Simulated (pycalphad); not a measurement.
An equivalent pycalphad script:

```python
from pycalphad import Database, equilibrium, calculate, variables as v
import numpy as np
db = Database('COST507.tdb')
comps = ['SN', 'ZN', 'VA']
phases = ['BCT_A5', 'HCP_ZN', 'LIQUID']
eq = equilibrium(db, comps, phases, {v.X('ZN'): 0.543, v.T: np.arange(900, 299, -20), v.P: 101325, v.N: 1}, output=['HM', 'SM'])
```

CALPHAD calculation (pycalphad, COST 507 light-alloy database (1999)), 1 atm. The data set is of 1999 and partly superseded. Amounts are mole fractions of atoms.

Results at three of the temperatures:

```
T = 880.00 K, P = 101325 Pa, N = 1 mol of atoms
G = -58048 J/mol, H = 26889 J/mol, S = 96.52 J/(mol K)  (SER reference)
chemical potentials (J/mol): Sn -65779, Zn -51541
phase             fraction      x(Sn)      x(Zn)
LIQUID              1.0000     0.4570     0.5430
```

```
T = 720.00 K, P = 101325 Pa, N = 1 mol of atoms
G = -43037 J/mol, H = 22429 J/mol, S = 90.92 J/(mol K)  (SER reference)
chemical potentials (J/mol): Sn -49541, Zn -37563
phase             fraction      x(Sn)      x(Zn)
LIQUID              1.0000     0.4570     0.5430
```

```
T = 700.00 K, P = 101325 Pa, N = 1 mol of atoms
G = -41226 J/mol, H = 21871 J/mol, S = 90.14 J/(mol K)  (SER reference)
chemical potentials (J/mol): Sn -47572, Zn -35886
phase             fraction      x(Sn)      x(Zn)
LIQUID              1.0000     0.4570     0.5430
```

Changes of the phase set, refined by bisection:

```tsv
T (K)	phases above	phases below
616.8	LIQUID	HCP_ZN + LIQUID
471.7	HCP_ZN + LIQUID	BCT_A5 + HCP_ZN
```

HCP_ZN is hcp (Zn); BCT_A5 is bct (Sn).
